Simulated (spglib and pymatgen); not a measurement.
# RbTa(BO3)2 in Pmn2₁

Space group Pmn2₁ (No. 31); a = 7.5780 Å, b = 3.9375 Å, c = 9.8715 Å, α = 90.00°, β = 90.00°, γ = 90.00°

```json
[
 {"atom": "Rb", "site": "2a", "symmetry": "m..", "x": "0.0000", "y": "0.5656", "z": "0.3916"},
 {"atom": "Ta", "site": "2a", "symmetry": "m..", "x": "0.5000", "y": "0.0926", "z": "0.4975"},
 {"atom": "B", "site": "4b", "symmetry": "1", "x": "0.1644", "y": "0.0102", "z": "0.7101"},
 {"atom": "O", "site": "4b", "symmetry": "1", "x": "0.3201", "y": "0.0580", "z": "0.3449"},
 {"atom": "O", "site": "2a", "symmetry": "m..", "x": "0.0000", "y": "0.0320", "z": "0.6442"},
 {"atom": "O", "site": "2a", "symmetry": "m..", "x": "0.0000", "y": "0.4313", "z": "0.9979"},
 {"atom": "O", "site": "4b", "symmetry": "1", "x": "0.3104", "y": "0.0648", "z": "0.6330"}
]
```

### Question
Generate every atomic position in the conventional cell.

### Answer
20 atoms, in fractional coordinates:

| atom | x | y | z |
|---|---|---|---|
| Rb | 0.0000 | 0.5656 | 0.3916 |
| Rb | 0.5000 | 0.4344 | 0.8916 |
| Ta | 0.0000 | 0.9074 | 0.9975 |
| Ta | 0.5000 | 0.0926 | 0.4975 |
| B | 0.1644 | 0.0102 | 0.7101 |
| B | 0.3356 | 0.9898 | 0.2101 |
| B | 0.6644 | 0.9898 | 0.2101 |
| B | 0.8356 | 0.0102 | 0.7101 |
| O | 0.1799 | 0.9420 | 0.8449 |
| O | 0.3201 | 0.0580 | 0.3449 |
| O | 0.6799 | 0.0580 | 0.3449 |
| O | 0.8201 | 0.9420 | 0.8449 |
| O | 0.0000 | 0.0320 | 0.6442 |
| O | 0.5000 | 0.9680 | 0.1442 |
| O | 0.0000 | 0.4313 | 0.9979 |
| O | 0.5000 | 0.5687 | 0.4979 |
| O | 0.1896 | 0.9352 | 0.1330 |
| O | 0.3104 | 0.0648 | 0.6330 |
| O | 0.6896 | 0.0648 | 0.6330 |
| O | 0.8104 | 0.9352 | 0.1330 |

The structure is the DFT-relaxed one (GGA, GGA+U or r2SCAN) of Materials Project entry mp-1209097. (spglib and pymatgen; tolerance 0.01 Å.)
